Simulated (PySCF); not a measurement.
Gas-phase reaction: SnH2Cl2 + 2 H2 = SnH4 + 2 HCl

Method: PySCF energies plus ideal-gas RRHO corrections (1 bar). † marks an energy on the PBE0/def2-TZVP geometry and frequencies. MP2 and CCSD(T) freeze the core. All species are closed-shell singlets. Sn: scalar-relativistic def2 core potential, no spin-orbit coupling. SnH2Cl2: computed as isolated molecules; such fragments, hydroxides, amides, oligomers or adducts are transient or little studied in the gas. MP2 isn't extrapolated to the basis-set limit. CCSD(T) isn't extrapolated to the basis-set limit.

MP2/def2-TZVPP† gives ΔH°(298 K) = 149 kJ.

Question: What do PBE0/def2-QZVP†, LDA/def2-TZVP†, CCSD(T)/def2-TZVPP† give?

Answer: PBE0/def2-QZVP†: 136 kJ; LDA/def2-TZVP†: 127 kJ; CCSD(T)/def2-TZVPP†: 131 kJ. For scale, ΔH°(298 K) is 149 kJ at this level, 147 kJ at ωB97M-V/def2-TZVP†, and runs from 107 to 187 kJ over the 18 levels computed.
